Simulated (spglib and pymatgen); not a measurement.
**Ho4Si3Ge: a form to analyse**

Ho4Si3Ge: orthorhombic, a = 3.8365 Å, b = 4.2449 Å, c = 10.5087 Å, α = 90.00°, β = 90.00°, γ = 90.00°.

Task: Give the spacings of the planes (3 -2 3) and (-2 3 -1) and the angle between them.

Result: d(3 -2 3) = 1.045 Å, d(-2 3 -1) = 1.132 Å, angle between normals 155.3°; both lie in the zone [-7 -3 5].

Task: Compute d for (1 -1 2) and (1 1 -1) and their interplanar angle.

Result: d(1 -1 2) = 2.503 Å, d(1 1 -1) = 2.747 Å, angle between normals 92.2°; both lie in the zone [-1 3 2].

Task: Give the spacings of the planes (1 0 -1) and (0 -2 3) and the angle between them.

Result: d(1 0 -1) = 3.604 Å, d(0 -2 3) = 1.815 Å, angle between normals 100.2°; both lie in the zone [-2 -3 -2].

Coordinates from mp-1223829 of the Materials Project (computed, not measured). (spglib and pymatgen; tolerance 0.01 Å.)
